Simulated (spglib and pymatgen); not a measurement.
Nb2CuSe4 in P3m1

Space group P3m1 (No. 156); a = b = 3.539 Å, c = 13.909 Å, α = β = 90.00°, γ = 120.00°

| atom | site | symmetry | x | y | z |
|---|---|---|---|---|---|
| Nb | 1a | 3m. | 0.0000 | 0.0000 | 0.2537 |
| Nb | 1c | 3m. | 0.6667 | 0.3333 | 0.7489 |
| Cu | 1a | 3m. | 0.0000 | 0.0000 | 0.0366 |
| Se | 1a | 3m. | 0.0000 | 0.0000 | 0.6321 |
| Se | 1c | 3m. | 0.6667 | 0.3333 | 0.3717 |
| Se | 1c | 3m. | 0.6667 | 0.3333 | 0.1323 |
| Se | 1a | 3m. | 0.0000 | 0.0000 | 0.8686 |

The cell is strained by -2 % along [100]; perpendicular directions and fractional coordinates are kept.

Question: Give the symmetry of the changed crystal and its independent sites.

Answer: Monoclinic, point group m (order 2, from 6), Pearson symbol mS14. (No energy is implied.) Sites in one of the equivalent settings:

Space group Cm (No. 8); a = 6.1300 Å, b = 3.4684 Å, c = 13.9093 Å, α = β = γ = 90.00°

| atom | site | symmetry | x | y | z |
|---|---|---|---|---|---|
| Nb | 2a | m | 0.0000 | 0.0000 | 0.2537 |
| Nb | 2a | m | 0.1667 | 0.5000 | 0.7489 |
| Cu | 2a | m | 0.0000 | 0.0000 | 0.0366 |
| Se | 2a | m | 0.0000 | 0.0000 | 0.6321 |
| Se | 2a | m | 0.1667 | 0.5000 | 0.3717 |
| Se | 2a | m | 0.1667 | 0.5000 | 0.1323 |
| Se | 2a | m | 0.0000 | 0.0000 | 0.8686 |

The structure is the DFT-relaxed one (GGA, GGA+U or r2SCAN) of Materials Project entry mp-1220686. Analysis: spglib and pymatgen, 0.01 Å.
